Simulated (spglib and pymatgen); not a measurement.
Space group P2₁/c (No. 14); a = 7.8013 Å, b = 8.2503 Å, c = 13.5519 Å, α = 90.00°, β = 124.11°, γ = 90.00°

```tsv
atom	site	symmetry	x	y	z
Cs	4e	1	0.2792	0.4216	0.2549
Rb	2d	-1	0.5000	0.0000	0.5000
Fe	2a	-1	0.0000	0.0000	0.0000
C	4e	1	0.0778	0.0247	0.1601
C	4e	1	0.2373	0.1178	0.0326
C	4e	1	0.1665	0.8077	0.0492
N	4e	1	0.1237	0.0452	0.2575
N	4e	1	0.3854	0.1881	0.0552
N	4e	1	0.2702	0.6915	0.0798
```

List all atoms of the conventional cell.

32 atoms, in fractional coordinates:

```tsv
atom	x	y	z
Cs	0.2792	0.0784	0.7549
Cs	0.2792	0.4216	0.2549
Cs	0.7208	0.5784	0.7451
Cs	0.7208	0.9216	0.2451
Rb	0.5000	0.0000	0.5000
Rb	0.5000	0.5000	0.0000
Fe	0.0000	0.0000	0.0000
Fe	0.0000	0.5000	0.5000
C	0.0778	0.0247	0.1601
C	0.0778	0.4753	0.6601
C	0.9222	0.5247	0.3399
C	0.9222	0.9753	0.8399
C	0.2373	0.1178	0.0326
C	0.2373	0.3822	0.5326
C	0.7627	0.6178	0.4674
C	0.7627	0.8822	0.9674
C	0.1665	0.6923	0.5492
C	0.1665	0.8077	0.0492
C	0.8335	0.1923	0.9508
C	0.8335	0.3077	0.4508
N	0.1237	0.0452	0.2575
N	0.1237	0.4548	0.7575
N	0.8763	0.5452	0.2425
N	0.8763	0.9548	0.7425
N	0.3854	0.1881	0.0552
N	0.3854	0.3119	0.5552
N	0.6146	0.6881	0.4448
N	0.6146	0.8119	0.9448
N	0.2702	0.6915	0.0798
N	0.2702	0.8085	0.5798
N	0.7298	0.1915	0.4202
N	0.7298	0.3085	0.9202
```

The structure is the DFT-relaxed one (GGA, GGA+U or r2SCAN) of Materials Project entry mp-505661. By spglib and pymatgen, symprec 0.01 Å.
